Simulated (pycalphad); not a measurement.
# Effect of Fe content in Al-Fe-Mn

Computed with pycalphad from the COST 507 light-alloy database (1999), at 1 atm. The data set is of 1999 and partly superseded. Amounts are mole fractions of atoms.

```
alloy                     liquidus (K)  first solid  solidus (K)                    phases at 575 K
------------------------  ------------  -----------  -----------  ---------------------------------
Al-0.36Fe-11.79Mn (at.%)          1187        AL4MN          931            AL6MN 0.68, AL12MN 0.32
Al-0.54Fe-11.79Mn (at.%)          1187        AL4MN          931            AL6MN 0.70, AL12MN 0.30
Al-0.72Fe-11.79Mn (at.%)          1188        AL4MN          931  AL6MN 0.78, AL12MN 0.18, fcc 0.04
Al-1.08Fe-11.79Mn (at.%)          1189        AL4MN          931               AL6MN 0.90, fcc 0.10
```

Database names, with the compositions (at.%) that they take in these runs: AL4MN: Al 80 Mn 19 Fe 0; AL6MN: Al 86 Mn 13 Fe 0; AL12MN: Al 92 Mn 8.
